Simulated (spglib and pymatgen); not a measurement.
Space group I4/mmm (No. 139); a = b = 4.3378 Å, c = 16.1194 Å, α = β = γ = 90.00°

```tsv
atom	site	symmetry	x	y	z
Pr	4e	4mm	0.0000	0.0000	0.3229
Sc	4c	mmm.	0.0000	0.5000	0.0000
Ge	4e	4mm	0.0000	0.0000	0.1209
```

Do the factor-group analysis of the Γ-point phonons.

Point group 4/mmm, 6 atoms in the primitive cell, 18 modes. Γ = 2A1g + 2Eg + 3A2u + B2u + 4Eu. Acoustic: A2u + Eu. IR active: 2A2u + 3Eu. Raman active: 2A1g + 2Eg. Silent: B2u. (Labels as in phonopy's character tables, standard setting.)

Coordinates from mp-4738 of the Materials Project (computed, not measured). Worked out with spglib and pymatgen to 0.01 Å.
